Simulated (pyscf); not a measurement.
Elementary routes open to HN=Ta(NH₂)(NH₂)–NH₂ (SMILES [NH]=[Ta]([NH2])([NH2])[NH2]) + H₂O (SMILES O) in the gas phase (singlet surface):
A. H₂N–Ta(NH₂)(NH₂)(NH₂)–OH (SMILES [NH2][Ta]([NH2])([NH2])([NH2])[OH]) (H–O broken; H–N, O–Ta formed)
B. HN=Ta(NH₂)(NH₂)–OH (SMILES [NH]=[Ta]([NH2])([NH2])[OH]) + NH₃ (SMILES N) (N–Ta, H–O broken; O–Ta, H–N formed)

Optimised with ωB97X-D3(BJ)/def2-SVP in PySCF.

Q: Rank the routes by free-energy barrier at 298 K, lowest first, for ωB97M-D3(BJ)/def2-TZVP energies (ideal gas, 1 atm, RRHO with modes under 100 cm⁻¹ raised to 100, one conformer, R ln 2 for chiral ones without a mode under 150 cm⁻¹).

A: B (28.9 kJ/mol), A (54.2 kJ/mol)

Route B is the fastest of these, ahead of the next by 25.2 kJ/mol. The most stable products are those of A (ΔG = -89.7 kJ/mol), whose barrier is 25.2 kJ/mol higher: the kinetic and the thermodynamic product differ. At 1200 K B is still the fastest. A: On the reactant side the descent ends in an adduct with a O–Ta contact, 45.0 kJ/mol under the separated species and 50.3 kJ/mol under the saddle at ωB97X-D3(BJ)/def2-TZVP. B: On the reactant side the descent ends in an adduct with a O–Ta contact, 44.9 kJ/mol under the separated species and 18.2 kJ/mol under the saddle at ωB97X-D3(BJ)/def2-TZVP. On the product side the descent ends in an adduct with a N–Ta contact (not fully relaxed), 58.2 kJ/mol under the separated species and 92.6 kJ/mol under the saddle at ωB97X-D3(BJ)/def2-TZVP. Only these routes are compared; each barrier is that of the saddle found, and lower ones may exist. Elements past Kr carry the def2 core potentials, without spin-orbit coupling.
